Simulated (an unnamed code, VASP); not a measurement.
## ZnGeSb2 in two plane-wave programs

One calculation is typed for both programs; each brings its own data sets and cutoff. How far apart do they land? The cell is invented: As first built, before any earlier steps moved the atoms: it takes the ZnGeP2 structure with some of its atoms replaced by other elements, volume scaled by an estimate. It may not be a known or stable phase. The cell comes out of the VASP series on this material, whose earlier steps may have relaxed, scaled or displaced it; both programs get it as it stands.

Calculated with the unnamed code; plane waves, with VASP 6.6.1 beside it; zone-centre phonons at PBE.

**1. The structure**

Symmetry: P-4m2, No. 115, tetragonal system. The conventional cell has a = 4.385 Å, b = 4.385 Å, c = 6.136 Å, α = 90.00°, β = 90.00°, γ = 90.00°. Nearest to Sb lie 2 Zn at 2.64 Å and 2 Ge at 2.72 Å. Nearest to Ge lie 4 Sb at 2.72 Å. Nearest to Zn lie 4 Sb at 2.64 Å. As first built, before any earlier steps moved the atoms: sites of the ZnGeP2 structure (space group 115) filled with other elements, volume scaled by an estimate. Farther neighbours are not listed.

**2. The unnamed code: zone-centre phonons, PBE**

The unnamed code runs on its default PAW (the set named soft_2) files.

Second derivatives magnify differences that forces hide, and they need a tight electronic threshold.

The input, input.yaml:

```yaml
crystal:
  lattice:
    - [4.3849205807, 0.0, 0.0]
    - [0.0, 4.3849205807, 0.0]
    - [0.0, 0.0, 6.1358124824]
  atoms:
    - { symbol: Sb, position: [0.0, 0.5, 0.2382535967] }
    - { symbol: Sb, position: [0.5, 0.0, 0.7617464033] }
    - { symbol: Ge, position: [0.5, 0.5, 0.5] }
    - { symbol: Zn, position: [0.0, 0.0, 0.0] }
hamiltonian:
  xc: pbe
  pseudopotentials: { kind: paw }
kpoints:
  mp_grid: { grid: [9, 9, 7] }
scf:
  occupations: { method: methfessel_paxton, width: 0.2 }
phonons:
  method: dfpt
  qpoints: [[0, 0, 0]]
```

The run is started by

```
$ dft run input.yaml --threads 4 --pin off --max-ram 9216MiB --backend cpu --events-out ev --progress --plain --runs-dir out
```

Numbers of over 12 decimals in the logs are rounded to 6 here.

Log:

```text
zone centre: on kpoints.mp_grid the ground state, and the responses unless they are solved on pairs of k-points, stand on 100 of the mesh's 567 k-points, reduced under 4 symmetry operations, with k and −k counted as one. Each operation leaves every solved displacement unchanged or reverses it
Engine: dft, aarch64-unknown-linux-gnu
Pseudopotentials: kind: paw
Pseudopotential: Sb, paw, valence charge 15, recommended cutoff 420 eV (normal), Sb.paw
Pseudopotential: Ge, paw, valence charge 14, recommended cutoff 420 eV (normal), Ge.paw
Pseudopotential: Zn, paw, valence charge 12, recommended cutoff 420 eV (normal), Zn.paw
Functional definition: PBE
  parameter kappa = 0.804
  parameter beta = 0.066725
  exchange = pbe_x(kappa = kappa, mu = beta*pi^2/3)
  correlation = pbe_c(beta = beta)
Crystal: 4 atoms, lattice volume = 117.977 Å³
Basis set: ecut = 420 eV, 2325 PW (Γ), exchange–correlation on 60×60×90 points (8 copies of the dense FFT grid, shifted against one another)
Bands: 34, of which v1, the nominal top of the filled ones, is band 28 counted from 1 (27 counted from 0)
Symmetry: 8 space group operations
k-points: 100 of 567 (irreducible under 4 space group operations, time reversal used)
Non-local potential: Sb, projectors of the file, l = 0: 2, l = 1: 2, l = 2: 2, l = 3: 2
Non-local potential: Ge, projectors of the file, l = 0: 2, l = 1: 2, l = 2: 3, l = 3: 1
Non-local potential: Zn, projectors of the file, l = 0: 2, l = 1: 2, l = 2: 3, l = 3: 1
PAW form: soft (Blöchl's): semilocal exchange-correlation on the pseudo side does not see the compensation charge
PAW one-centre angular grid: Sb, 590 points (default); XC on 64 Gauss nodes
PAW one-centre angular grid: Ge, 590 points (default); XC on 64 Gauss nodes
PAW one-centre angular grid: Zn, 590 points (default); XC on 64 Gauss nodes
Initial density: superposition of atomic densities (neutral atoms: chi_scale 0, normalization atom), corrected by the library's trained network
Initial wavefunctions: pseudopotential atomic-orbital guess
Functional: x = pbe(κ = 0.804, μ = 0.219515), c = pbe(β = 0.066725)
SCF iter   1: F=—  HF=-20582.998406 eV  |F-HF|=—  |Δ(HF+E_count)|=         —  Δρ=1.55e-3  dr2=9.10e-3  ethr=1.77e-3  ⟨swp⟩=6.3  Hψ=14397  notcnv=0
preconditioner: auto → Resta (q_TF=auto, 2.410 Å⁻¹)  ε∞=4.8  [insulator: Δε(μ)=0.155 eV  Ē_g=8.943 eV  σ=0.200 eV  W_gap=0.55  n_scr=28 (ndim 8)  ℏωp=17.4 eV  f_vac=0.092  D(μ)=0.27/eV (n_scr^D=0)  ε∞_Penn≈4.8]
SCF iter   2: F=—  HF=-20582.995141 eV  |F-HF|=—  |Δ(HF+E_count)|=   3.27e-3  S|Δr|=    0.00e0  Δρ=7.81e-4  dr2=2.18e-3  ethr=1.62e-5  ⟨swp⟩=2.8  Hψ=6871  notcnv=0
SCF iter   3: F=—  HF=-20582.994878 eV  |F-HF|=—  |Δ(HF+E_count)|=   2.63e-4  S|Δr|=    0.00e0  Δρ=4.46e-4  dr2=2.47e-4  ethr=3.89e-6  ⟨swp⟩=2.2  Hψ=5112  notcnv=0
SCF iter   4: F=—  HF=-20582.994872 eV  |F-HF|=—  |Δ(HF+E_count)|=   5.76e-6  S|Δr|=    0.00e0  Δρ=2.59e-4  dr2=7.42e-5  ethr=4.40e-7  ⟨swp⟩=2.0  Hψ=4478  notcnv=0
SCF iter   5: F=—  HF=-20582.994872 eV  |F-HF|=—  |Δ(HF+E_count)|=   6.31e-8  S|Δr|=    0.00e0  Δρ=1.09e-4  dr2=2.72e-5  ethr=1.33e-7  ⟨swp⟩=2.0  Hψ=4445  notcnv=0
SCF iter   6: F=—  HF=-20582.994885 eV  |F-HF|=—  |Δ(HF+E_count)|=   1.27e-5  S|Δr|=    0.00e0  Δρ=4.36e-5  dr2=5.32e-6  ethr=4.86e-8  ⟨swp⟩=2.0  Hψ=4375  notcnv=0
SCF iter   7: F=—  HF=-20582.994887 eV  |F-HF|=—  |Δ(HF+E_count)|=   1.62e-6  S|Δr|=    0.00e0  Δρ=1.64e-5  dr2=5.12e-7  ethr=9.51e-9  ⟨swp⟩=2.0  Hψ=5095  notcnv=0
SCF iter   8: F=—  HF=-20582.994887 eV  |F-HF|=—  |Δ(HF+E_count)|=   3.07e-7  S|Δr|=    0.00e0  Δρ=5.96e-6  dr2=5.81e-8  ethr=9.15e-10  ⟨swp⟩=2.0  Hψ=5095  notcnv=0
SCF iter   9: F=—  HF=-20582.994887 eV  |F-HF|=—  |Δ(HF+E_count)|=   1.07e-7  S|Δr|=    0.00e0  Δρ=2.01e-6  dr2=5.66e-9  ethr=1.04e-10  ⟨swp⟩=2.0  Hψ=4615  notcnv=0
SCF iter  10: F=—  HF=-20582.994887 eV  |F-HF|=—  |Δ(HF+E_count)|=   7.53e-9  S|Δr|=    0.00e0  Δρ=6.09e-7  dr2=4.69e-10  ethr=1.01e-11  ⟨swp⟩=2.0  Hψ=6115  notcnv=0
SCF iter  11: F=—  HF=-20582.994887 eV  |F-HF|=—  |Δ(HF+E_count)|=  5.38e-10  S|Δr|=    0.00e0  Δρ=1.87e-7  dr2=3.83e-11  ethr=1.00e-12  ⟨swp⟩=3.0  Hψ=5615  notcnv=0
SCF iter  12: F=-20582.994887 eV  HF=-20582.994887 eV  |F-HF|=7.28e-12  |Δ(HF+E_count)|=  3.64e-11  S|Δr|=    0.00e0  Δρ=4.37e-8  dr2=2.92e-12  ethr=1.00e-12  ⟨swp⟩=10.9  Hψ=16844  notcnv=0
SCF 1 converged in 12 iterations: F = -20582.994887 eV  dr2 = 2.92e-12
  greatest PAW one-centre occupation: 0.998 electrons in one spin orbital (limit 2), on the Ge atom at site 2 (counted from 0), in its partial waves of l = 2
DFPT response loops at Γ: preconditioner auto → Kerker (q_TF=auto, 2.410 Å⁻¹) (partly filled bands, converged f_vac=0.090); β = 1.00, the filter's whole step (`scf.mixing.beta` (0.50) is not read by the response loops under this deck's `scf.mixing.preconditioner`; to damp them name `kerker` or `kerker_dos`, under which they read `scf.mixing.beta`, and type it under 1.00, their step now; both keys bind the ground state too); Broyden in place of MSR1
SCF converged after 12 iterations
Stability not checked: this state was not tested for a lower state beside it, because cold or Methfessel-Paxton smearing, or corrected tetrahedra, fill the levels in a way that the test cannot read (fill_not_monotonic; see scf.lower_state_search)
Free energy (F): -20582.994887 eV
Harris-Foulkes:  -20582.994887 eV  (|F-HF|=7.28e-12)
Internal energy: -20582.998274 eV  (E = F + TS)
E sigma→0 (E₀):  -20582.995734 eV
Entropy (-TS):   0.003387 eV (0.847 meV/atom)
Fermi energy:    7.274431 eV
--- Per-component energies (eV) ---
  E_band       = -566.669485
  E_kinetic    = 654.774068
  E_local      = -8145.419716  (includes V_loc(G=0)·N_el)
  E_nonlocal   = 1754.197636
  E_hartree    = 3586.657677
  E_xc         = -488.538861
  E_vxc        = -307.522998  (∫ρ·V_xc dr)
  E_paw        = -12996.791669  (= ΣΔE_a)
  E_vpaw       = -1696.013708  (= ΣTr[D̂ρ^β])
  E_aug_tail   = -0.000088  (compensation charges beyond the density's cutoff)
  E_ewald      = -4947.877321
  E_smearing   = 0.003387  (= −TS)
  E_closure    = -0.000000  (closes the sum)
  Σ components = -20582.994887   (vs F -20582.994887, Δ=0.00e0)
--- Band table (eV; the first three rows and the last of 100) ---
  k-point 0: bands = [... 24 lower, 4.5705, 6.5550, 7.1664, 7.4581, 7.4581, 8.3478, 9.0688, 9.8058, ... 2 higher]
  k-point 1: bands = [... 24 lower, 4.6356, 5.9226, 7.1882, 7.1882, 7.4874, 8.4109, 9.3743, 10.1533, ... 2 higher]
  k-point 2: bands = [... 24 lower, 4.8136, 5.0002, 6.6733, 6.6733, 7.7455, 8.4273, 9.9447, 10.3245, ... 2 higher]
  k-point 99: bands = [... 24 lower, 3.4842, 4.1581, 4.4241, 4.9701, 9.3246, 10.5284, 10.7308, 11.4535, ... 2 higher]
--- Phonons (Γ-DFPT): 7 representative perturbations + reference, on 100 of 567 k-points (Σ response iterations 22) ---
  k mesh reduced under 4 symmetry operations, with k and −k counted as one. Each operation leaves every solved displacement unchanged or reverses it
  ASR residual: 6.105e-5 → 0.000e0 eV/Å²; symmetrization residual: 4.974e-5 eV/Å²
  ASR residual per site (eV/Å²): 4.67e-5 4.67e-5 6.10e-5 4.14e-5
  Γ frequencies (cm⁻¹): 0.00 0.00 0.00 47.23 47.23 146.76 163.31 186.91 186.91 202.63 202.63 217.37
  non-analytic LO–TO correction: not included (Born effective charges unavailable; polar crystals: no LO–TO splitting at Γ)
--- Phonons (arbitrary-q DFPT): 1 explicit q-point ---
  q = [0, 0, 0] (of the zone-centre solve; hermiticity 9.95e-6, symmetrization 3.36e-13): -0.00 0.00 0.00 47.23 47.23 146.76 163.31 186.91 186.91 202.63 202.63 217.37
  sum rule: each row above includes the acoustic sum rule's correction from the zone centre's row sums; it moved no ω² by more than (0.48 cm⁻¹)²
```

The job ended after 92 s (4 threads of Arm Neoverse V1, shared host; peak memory 1.6 GiB; 5.8 min of CPU time).

(Part 1 of 3 ends here.)

[Lines on the potential files, build, host, timing and source positions are cut from VASP's logs without a mark.]

[Logs are printed without paths, hosts, clocks, repeated set-up lines and the standing remarks that a program may print on its own settings, such as how far it seeks lower states.]

[Hosts, paths, dates, database ids (printed as entryN), source tags and the programs' standing remarks are cut or masked in the printed files.]
